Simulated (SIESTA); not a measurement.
A self-consistent single point of a (111) slab of BaF2 (cut from a parent of space group no. 225; 6 atoms in the cell) with SIESTA.

Level of theory: SIESTA with GGA PBE, numerical atomic orbitals TZP, PseudoDojo PBE standard norm-conserving potentials (rewritten from UPF to PSML).

The change in words: vacuum of 5 angstrom (first run: 14 Å). Reference geometry:
```yaml
crystal:
  lattice:
    - [4.37091, 0.00000, 0.00000]
    - [2.18546, 3.78532, 0.00000]
    - [0.00000, 0.00000, 19.35318]
  atoms:
    - { symbol: Ba, position: [0.00000, 0.00000, 0.40780] }
    - { symbol: Ba, position: [0.33333, 0.33333, 0.59220] }
    - { symbol: F, position: [0.66667, 0.66667, 0.36170] }
    - { symbol: F, position: [0.33333, 0.33333, 0.45390] }
    - { symbol: F, position: [0.00000, 0.00000, 0.54610] }
    - { symbol: F, position: [0.66667, 0.66667, 0.63830] }
```

Reference input (self-consistent single point, DFT, GGA PBE, numerical atomic orbitals TZP, PseudoDojo PBE standard norm-conserving potentials (rewritten from UPF to PSML)): XC.functional = GGA; XC.authors = PBE; potentials = PseudoDojo PBE standard; PAO.BasisSize = TZP; PAO.EnergyShift = 0.01 Ry; MeshCutoff = 400 Ry; kgrid.MonkhorstPack = 3 3 1; OccupationFunction = FD; ElectronicTemperature = 0.01 eV; MaxSCFIterations = 150; SCF.Mixer.Method = Pulay; SCF.Mixer.Weight = 0.1. This run's input differs from it in these lines:

```diff
@@ -14,3 +14,3 @@
      2.185455000    3.785319000    0.000000000
-     0.000000000    0.000000000   19.353185000
+     0.000000000    0.000000000   10.353168000
 %endblock LatticeVectors
@@ -18,8 +18,8 @@
 %block AtomicCoordinatesAndAtomicSpecies
-     0.000000000    0.000000000    7.892190137  1
-     2.185452815    1.261771738   11.460994863  1
-     4.370912185    2.523547262    7.000008308  2
-     2.185452815    1.261771738    8.784391318  2
-     0.000000000    0.000000000   10.568793682  2
-     4.370912185    2.523547262   12.353176692  2
+     0.000000000    0.000000000    3.392184436  1
+     2.185452815    1.261771738    6.960983564  1
+     4.370912185    2.523547262    2.500000183  2
+     2.185452815    1.261771738    4.284379041  2
+     0.000000000    0.000000000    6.068788959  2
+     4.370912185    2.523547262    7.853167817  2
 %endblock AtomicCoordinatesAndAtomicSpecies
```

Output, abridged:

```
        iscf     Eharris(eV)        E_KS(eV)     FreeEng(eV)     dDmax    Ef(eV) dHmax(eV)
   scf:    1    -4208.931585    -4209.301094    -4209.301094  1.617021 -5.881670  8.609254
   scf:    2    -4212.053355    -4210.732255    -4210.732255  0.129251 -5.867101  6.652855
   scf:    3    -4213.165062    -4212.777444    -4212.777444  0.598756 -6.053946  0.756333
   scf:    4    -4212.864011    -4212.828952    -4212.828952  0.061169 -6.065074  0.424329
   scf:    5    -4212.817411    -4212.837104    -4212.837104  0.054786 -6.217431  0.692285
   [... 4 lines left out ...]
   scf:   10    -4212.854932    -4212.854927    -4212.854927  0.001268 -6.188548  0.002667
   scf:   11    -4212.854922    -4212.854926    -4212.854926  0.000774 -6.188521  0.007484
   scf:   12    -4212.854928    -4212.854927    -4212.854927  0.000560 -6.188484  0.000252
   scf:   13    -4212.854927    -4212.854927    -4212.854927  0.000044 -6.188510  0.000223
SCF Convergence by DM+H criterion
max |DM_out - DM_in|         :     0.0000441127
max |H_out - H_in|      (eV) :     0.0002232014
SCF cycle converged after 13 iterations

Using DM_out to compute the final energy and forces

siesta: E_KS(eV) =            -4212.8549

siesta: E_KS - E_eggbox =     -4212.8549

siesta: Atomic forces (eV/Ang):
     1    0.000002    0.000001   -0.131703
     2    0.000012    0.000007    0.131703
     3   -0.000013   -0.000008    0.019931
     4    0.000016    0.000010    0.178270
     5   -0.000014   -0.000008   -0.178270
     6   -0.000003   -0.000002   -0.019931
   Tot   -0.000000   -0.000000   -0.000000
   Max    0.178270
   Res    0.074179    sqrt( Sum f_i^2 / 3N )
   Max    0.178270    constrained

   [... lines left out ...]
siesta: FreeEng =     -4212.854927
   [... lines left out ...]
siesta:     0.005472   -0.000003   -0.000000
siesta:    -0.000003    0.005476   -0.000000
siesta:    -0.000000   -0.000000    0.001245

siesta: Cell volume =        171.296153 Ang**3

siesta: Pressure (static):
siesta:                Solid            Molecule  Units
siesta:          -0.00004427         -0.00004523  Ry/Bohr**3
siesta:          -0.00406443         -0.00415241  eV/Ang**3
siesta:          -6.51193621         -6.65288683  kBar
```

The run converged in 13 iterations. Against the reference run the free energy drops by 2.6 meV/atom, the largest force moves little (0.177 to 0.178 eV/Å) and the gap on the mesh goes from 5.544 to 5.180 eV.

The starting cell has typed, rounded lattice constants, without a prior relaxation at this level. The slab is cut from that crystal, and its faces are unrelaxed. Its lattice was rescaled by up to half a per cent. Spin polarisation is off, though cut faces can carry moments; a gap of a slab can lie between surface states. Values carry the incompleteness of an atom-centred basis. The basis of the alkali or alkaline-earth atoms may lack their empty d shell, which can raise the gap.

Cost on one core of a shared machine: roughly 40 s.
